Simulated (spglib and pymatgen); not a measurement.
Space group Pnma (No. 62); a = 23.7392 Å, b = 4.3976 Å, c = 13.1413 Å, α = β = γ = 90.00°

```csv
atom,site,symmetry,x,y,z
Cs,4c,.m.,0.0888,0.2500,0.3546
Ho,4c,.m.,0.1976,0.2500,0.0461
Ho,4c,.m.,0.1749,0.2500,0.7025
Ho,4c,.m.,0.4444,0.2500,0.3921
Te,4c,.m.,0.0688,0.2500,0.0558
Te,4c,.m.,0.0472,0.2500,0.7310
Te,4c,.m.,0.1972,0.7500,0.2018
Te,4c,.m.,0.3256,0.2500,0.0451
Te,4c,.m.,0.3139,0.2500,0.3750
```

### Question
How many optical modes are there at Γ, of which symmetry, and which show in IR and Raman spectra?

### Answer
Point group mmm, 36 atoms in the primitive cell, 108 modes. Γ = 18Ag + 9B1g + 18B2g + 9B3g + 9Au + 18B1u + 9B2u + 18B3u. Acoustic: B1u + B2u + B3u. IR active: 17B1u + 8B2u + 17B3u. Raman active: 18Ag + 9B1g + 18B2g + 9B3g. Silent: 9Au. (Labels as in phonopy's character tables, standard setting.)

The structure is the DFT-relaxed one (GGA, GGA+U or r2SCAN) of Materials Project entry mp-18505. (spglib and pymatgen; tolerance 0.01 Å.)
